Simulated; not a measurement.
Breaking a bond: SMILES C#CC (C3H4), singlet. The C3–H7 bond (C3 also carries C; H7 carries nothing else) is pulled apart rigidly from the PBE0/def2-TZVP optimised geometry.

- RKS-PBE = restricted PBE/cc-pVTZ run with an electronic-structure code
- UKS-PBE = unnamed code with unrestricted PBE/cc-pVTZ
- UKS-CAM-B3LYP = unrestricted CAM-B3LYP/cc-pVTZ
- MRCISD+Q = FIC MRCISD+Q on CASSCF(2,2)/cc-pVTZ, frozen core

Energies relative to the lowest point of each curve near equilibrium, in kJ/mol; the last columns give the difference from MRCISD+Q:

```csv
R / Å,RKS-PBE,UKS-PBE,UKS-CAM-B3LYP,MRCISD+Q,RKS-PBE − MRCISD+Q,UKS-PBE − MRCISD+Q,UKS-CAM-B3LYP − MRCISD+Q
0.84,155.6,155.6,148.9,150.7,4.9,4.9,-1.8
0.91,64.3,64.3,59.8,60.6,3.7,3.7,-0.8
0.95,33.1,33.1,29.7,30.2,2.9,2.9,-0.5
0.99,13.4,13.4,11.2,11.5,1.9,1.9,-0.2
1.04,1.5,1.5,0.9,0.9,0.6,0.6,0.0
1.06,0.0,0.0,0.0,0.0,0.0,0.0,0.0
1.09,0.6,0.6,1.5,1.5,-0.8,-0.8,0.1
1.14,8.0,8.0,10.5,10.3,-2.3,-2.3,0.2
1.17,15.6,15.6,18.9,18.7,-3.1,-3.1,0.3
1.25,43.9,43.9,49.8,49.1,-5.2,-5.2,0.6
1.33,80.3,80.3,88.8,87.4,-7.1,-7.1,1.4
1.41,121.1,121.1,132.3,129.8,-8.7,-8.7,2.5
1.59,217.7,217.7,235.5,228.4,-10.6,-10.6,7.2
1.74,295.4,295.4,319.3,305.2,-9.9,-9.9,14.1
1.93,383.8,383.8,416.1,388.6,-4.8,-4.8,27.5
2.13,462.8,462.1,488.6,456.4,6.4,5.7,32.2
2.36,536.0,516.3,536.0,509.7,26.3,6.6,26.3
2.63,601.1,547.3,564.1,545.6,55.5,1.7,18.5
2.90,648.1,562.1,577.5,563.1,85.1,-1.0,14.4
3.21,685.6,570.1,584.4,571.7,114.0,-1.6,12.7
3.69,717.8,574.7,588.2,575.8,142.0,-1.2,12.3
```

RKS-PBE is furthest from MRCISD+Q at 3.69 (142.0 kJ/mol, above); its mean absolute difference over the points is 23.6 kJ/mol.

UKS-PBE is furthest from MRCISD+Q at 1.59 (-10.6 kJ/mol, below); its mean absolute difference over the points is 4.0 kJ/mol.

UKS-CAM-B3LYP is furthest from MRCISD+Q at 2.13 (32.2 kJ/mol, above); its mean absolute difference over the points is 8.3 kJ/mol.

The restricted form behind RKS-PBE keeps the bonding electrons paired and can't separate into open-shell fragments. The unrestricted determinant behind UKS-PBE is spin-contaminated at 2.13 to 3.69 Å (<S²> up to 1.0, against 0.00 for a pure singlet). The unrestricted determinant behind UKS-CAM-B3LYP is spin-contaminated at 1.93 to 3.69 Å (<S²> up to 1.0, against 0.00 for a pure singlet).
